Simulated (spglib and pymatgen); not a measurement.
Space group P2₁/m (No. 11); a = 13.4135 Å, b = 4.2440 Å, c = 15.5595 Å, α = γ = 90.00°, β = 94.71°

| atom | site | symmetry | x | y | z |
|---|---|---|---|---|---|
| Cs | 2e | m | 0.5685 | 0.2500 | 0.1879 |
| Cs | 2e | m | 0.1713 | 0.2500 | 0.6229 |
| Bi | 2e | m | 0.9461 | 0.2500 | 0.1202 |
| Bi | 2e | m | 0.1684 | 0.7500 | 0.2749 |
| Bi | 2e | m | 0.2685 | 0.2500 | 0.0506 |
| Bi | 2e | m | 0.3933 | 0.2500 | 0.4283 |
| Se | 2e | m | 0.4580 | 0.2500 | 0.6068 |
| Se | 2e | m | 0.4019 | 0.7500 | 0.0379 |
| Se | 2e | m | 0.0143 | 0.2500 | 0.2954 |
| Se | 2e | m | 0.2021 | 0.2500 | 0.8629 |
| Se | 2e | m | 0.2445 | 0.7500 | 0.4516 |
| Se | 2e | m | 0.3084 | 0.2500 | 0.2404 |
| Se | 2e | m | 0.0964 | 0.7500 | 0.0830 |

Task: List all atoms of the conventional cell.

Result: 26 atoms, in fractional coordinates:

```json
[
 {"atom": "Cs", "x": "0.4315", "y": "0.7500", "z": "0.8121"},
 {"atom": "Cs", "x": "0.5685", "y": "0.2500", "z": "0.1879"},
 {"atom": "Cs", "x": "0.1713", "y": "0.2500", "z": "0.6229"},
 {"atom": "Cs", "x": "0.8287", "y": "0.7500", "z": "0.3771"},
 {"atom": "Bi", "x": "0.0539", "y": "0.7500", "z": "0.8798"},
 {"atom": "Bi", "x": "0.9461", "y": "0.2500", "z": "0.1202"},
 {"atom": "Bi", "x": "0.1684", "y": "0.7500", "z": "0.2749"},
 {"atom": "Bi", "x": "0.8316", "y": "0.2500", "z": "0.7251"},
 {"atom": "Bi", "x": "0.2685", "y": "0.2500", "z": "0.0506"},
 {"atom": "Bi", "x": "0.7315", "y": "0.7500", "z": "0.9494"},
 {"atom": "Bi", "x": "0.3933", "y": "0.2500", "z": "0.4283"},
 {"atom": "Bi", "x": "0.6067", "y": "0.7500", "z": "0.5717"},
 {"atom": "Se", "x": "0.4580", "y": "0.2500", "z": "0.6068"},
 {"atom": "Se", "x": "0.5420", "y": "0.7500", "z": "0.3932"},
 {"atom": "Se", "x": "0.4019", "y": "0.7500", "z": "0.0379"},
 {"atom": "Se", "x": "0.5981", "y": "0.2500", "z": "0.9621"},
 {"atom": "Se", "x": "0.0143", "y": "0.2500", "z": "0.2954"},
 {"atom": "Se", "x": "0.9857", "y": "0.7500", "z": "0.7046"},
 {"atom": "Se", "x": "0.2021", "y": "0.2500", "z": "0.8629"},
 {"atom": "Se", "x": "0.7979", "y": "0.7500", "z": "0.1371"},
 {"atom": "Se", "x": "0.2445", "y": "0.7500", "z": "0.4516"},
 {"atom": "Se", "x": "0.7555", "y": "0.2500", "z": "0.5484"},
 {"atom": "Se", "x": "0.3084", "y": "0.2500", "z": "0.2404"},
 {"atom": "Se", "x": "0.6916", "y": "0.7500", "z": "0.7596"},
 {"atom": "Se", "x": "0.0964", "y": "0.7500", "z": "0.0830"},
 {"atom": "Se", "x": "0.9036", "y": "0.2500", "z": "0.9170"}
]
```

The structure is the DFT-relaxed one (GGA, GGA+U or r2SCAN) of Materials Project entry mp-1229208. Worked out with spglib and pymatgen to 0.01 Å.
